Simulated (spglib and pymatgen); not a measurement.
An unreduced description of a crystal follows.

```yaml
crystal:
  lattice:
    - [6.05050, -6.69512, 11.17895]
    - [0.00000, 13.39025, 11.17895]
    - [0.00000, 0.00000, 11.17895]
  atoms:
    - { symbol: Mo, position: [0.24194, 0.04849, 0.79847] }
    - { symbol: Mo, position: [0.62174, 0.76819, 0.19897] }
    - { symbol: Mo, position: [0.85974, 0.79479, 0.31417] }
    - { symbol: Mo, position: [0.62414, 0.17699, 0.16757] }
    - { symbol: Mo, position: [0.85974, 0.21379, 0.63557] }
    - { symbol: Mo, position: [0.24194, 0.87339, 0.09507] }
    - { symbol: Mo, position: [0.62414, 0.59599, 0.48897] }
    - { symbol: Mo, position: [0.62174, 0.00239, 0.46477] }
    - { symbol: Mo, position: [0.86214, 0.38839, 0.33837] }
    - { symbol: Mo, position: [0.85974, 0.79479, 0.55457] }
    - { symbol: Mo, position: [0.62414, 0.59599, 0.24857] }
    - { symbol: Mo, position: [0.24194, 0.51739, 0.95107] }
    - { symbol: Mo, position: [0.24194, 0.51739, 0.70807] }
    - { symbol: Mo, position: [0.62414, 0.17699, 0.40797] }
    - { symbol: Mo, position: [0.86214, 0.62259, 0.60417] }
    - { symbol: Mo, position: [0.85974, 0.21379, 0.39517] }
    - { symbol: Mo, position: [0.24194, 0.87339, 0.85207] }
    - { symbol: Mo, position: [0.24194, 0.34229, 0.00467] }
    - { symbol: Se, position: [0.89414, 0.63949, 0.78707] }
    - { symbol: Se, position: [0.89414, 0.40349, 0.52307] }
    - { symbol: Se, position: [0.59634, 0.32929, 0.16327] }
    - { symbol: Se, position: [0.24194, 0.34969, 0.22967] }
    - { symbol: Se, position: [0.52734, 0.56689, 0.99467] }
    - { symbol: Se, position: [0.24194, 0.04109, 0.03827] }
    - { symbol: Se, position: [0.89414, 0.63949, 0.32347] }
    - { symbol: Se, position: [0.52734, 0.10929, 0.95227] }
    - { symbol: Se, position: [0.88754, 0.97489, 0.22647] }
    - { symbol: Se, position: [0.88754, 0.06149, 0.63987] }
    - { symbol: Se, position: [0.24194, 0.70749, 0.13947] }
    - { symbol: Se, position: [0.24194, 0.68329, 0.66367] }
    - { symbol: Se, position: [0.58974, 0.75129, 0.47967] }
    - { symbol: Se, position: [0.59634, 0.41589, 0.57667] }
    - { symbol: Se, position: [0.89414, 0.40349, 0.05947] }
    - { symbol: Se, position: [0.58974, 0.98729, 0.28007] }
    - { symbol: Se, position: [0.24194, 0.34969, 0.76487] }
    - { symbol: Se, position: [0.95654, 0.82389, 0.80847] }
    - { symbol: Se, position: [0.58974, 0.98729, 0.74367] }
    - { symbol: Se, position: [0.24194, 0.04109, 0.57347] }
    - { symbol: Se, position: [0.58974, 0.75129, 0.01607] }
    - { symbol: Se, position: [0.95654, 0.28149, 0.85087] }
```

### Question
Find the space group, the conventional cell and the occupied Wyckoff positions.

### Answer
Orthorhombic, point group mmm, Pearson symbol oS80; the primitive cell holds 40 atoms. Sites, in one of the equivalent choices of origin:

Space group Cmcm (No. 63); a = 12.101 Å, b = 13.390 Å, c = 11.179 Å, α = β = γ = 90.00°

| atom | site | symmetry | x | y | z |
|---|---|---|---|---|---|
| Mo | 16h | 1 | 0.3089 | 0.2095 | 0.1298 |
| Mo | 8g | ..m | 0.3101 | 0.3829 | 0.2500 |
| Mo | 4c | m2m | 0.0000 | 0.6469 | 0.2500 |
| Mo | 8f | m.. | 0.0000 | 0.1780 | 0.6285 |
| Se | 8g | ..m | 0.1427 | 0.2712 | 0.2500 |
| Se | 16h | 1 | 0.3261 | 0.3820 | 0.0182 |
| Se | 8g | ..m | 0.3228 | 0.0433 | 0.2500 |
| Se | 8f | m.. | 0.0000 | 0.6543 | 0.0176 |
| Se | 4c | m2m | 0.0000 | 0.0121 | 0.7500 |

The structure is the DFT-relaxed one (GGA, GGA+U or r2SCAN) of Materials Project entry mp-299. Worked out with spglib and pymatgen to 0.01 Å.
